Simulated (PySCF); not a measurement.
Gas-phase reaction: TiCl4 + 4 C2F5 → TiF4 + 4 Cl + 4 C2F4

Computed with PySCF and rigid-rotor harmonic-oscillator thermochemistry at 1 bar. † marks an energy on the PBE0/def2-TZVP geometry and frequencies. CCSD(T) freezes the core. Open shells (unrestricted): C2F5 (multiplicity 2), Cl (multiplicity 2); the rest are closed-shell singlets. Spin-orbit splitting is ignored; it lowers the true energy and changes the entropy of Cl. C2F5: computed as isolated molecules; such fragments, hydroxides, amides, oligomers or adducts are transient or little studied in the gas. CCSD(T) isn't extrapolated to the basis-set limit. Warning, large T1 diagnostic: TiCl4, TiF4 (CCSD(T)/def2-SVP†).

BLYP/def2-TZVP† gives ΔH°(298 K) = 456 kJ.

**Question.** What do CCSD(T)/def2-SVP†, M06-2X/def2-TZVP†, HF/def2-TZVP† give?

**Answer.** CCSD(T)/def2-SVP†: 557 kJ; M06-2X/def2-TZVP†: 637 kJ; HF/def2-TZVP†: 519 kJ. For scale, ΔH°(298 K) is 456 kJ at this level, 608 kJ at ωB97M-V/def2-TZVP†, and runs from 456 to 800 kJ over the 18 levels computed.
